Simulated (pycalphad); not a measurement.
CALPHAD calculation (pycalphad, COST 507 light-alloy database (1999)), 1 atm. These are 1990s assessments: newer ones move some temperatures and phases. Kinetics are ignored, which matters at the lower temperatures.

Problem. How does the equilibrium phase assembly of Al-5.31Fe (at.%) change on cooling from 1577 °C to 227 °C?

Solution. 
```
T (°C)      phases above      phases below
------  ----------------  ----------------
899.6             liquid  AL13FE4 + liquid
653.9   AL13FE4 + liquid     AL13FE4 + fcc
```
Changes were sought between steps of 25 K, so a narrower field can be missed.

Database names, with the compositions (at.%) that they take in these runs: AL13FE4: Al 76 Fe 24.
